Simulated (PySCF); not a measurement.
Gas-phase reaction: 4 HCl + 2 C6H5 (phenyl) ⇌ 4 C2H3Cl + C4H2

Energies from PySCF (xtb for GFN2), thermal terms from the rigid-rotor harmonic-oscillator model, ideal gas at 1 bar. † marks an energy on the PBE0/def2-TZVP geometry and frequencies; other levels use their own. 6-31G* has spherical d functions here. Open shells (unrestricted): C6H5 (phenyl) (multiplicity 2); the rest are closed-shell singlets. GFN2 has no spin-polarisation term. B3LYP is the form with VWN-RPA correlation. The harmonic model lacks anharmonicity and excited electronic states, which grow with temperature; levels with a mode under 35 cm⁻¹ are left out.

| level | ΔE electronic, kJ | ΔH°(298 K), kJ | ΔS°(298 K), J/K | ΔG°(2000 K), kJ |
|---|---|---|---|---|
| B3LYP/6-31G* | 216 | 234 | -24 | 274 |
| BLYP/def2-TZVP† | 181 | 196 | -23 | 233 |
| GFN2-xTB | 98 | 123 | -17 | 149 |
| M06-2X/def2-TZVP† | 218 | 233 | -23 | 270 |
| PBE/def2-TZVP† | 236 | 251 | -23 | 288 |
| PBE0/def2-SVP† | 332 | 347 | -23 | 384 |
| r2SCAN/def2-TZVP† | 290 | 305 | -23 | 342 |
| ωB97M-V/def2-TZVP† | 231 | 245 | -23 | 283 |
ΔH° is lowest at GFN2-xTB and highest at PBE0/def2-SVP†. No reference value is set beside these.
